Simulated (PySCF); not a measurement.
C2H6AlF2N, SMILES [Al]([F])([N](C)C)[F].

The structure is a stationary point at B3LYP-D3(BJ)/def2-SVP. The structure was generated by enumeration; whether it is a known compound was not checked. The values are those of a single conformer.

Calculation: ωB97X/def2-TZVP run with PySCF.

Isolated molecule, no solvent.

```json
{
 "total_energy": "-576.94208 hartree",
 "point_group": "C2v",
 "highest_occupied_level": "-9.19 eV",
 "lowest_empty_level": "1.32 eV",
 "orbital_gap": "10.50 eV",
 "dipole_moment": "2.32 D",
 "quadrupole, principal values (traceless, Buckingham form, about the centre of nuclear charge)": "-3.74, -2.51, 6.25 D·Å",
 "mean_static_polarisability": "52.6 bohr³ (7.80 Å³)",
 "polarisability_principal_values": "45.5, 53.2, 59.2 bohr³"
}
```
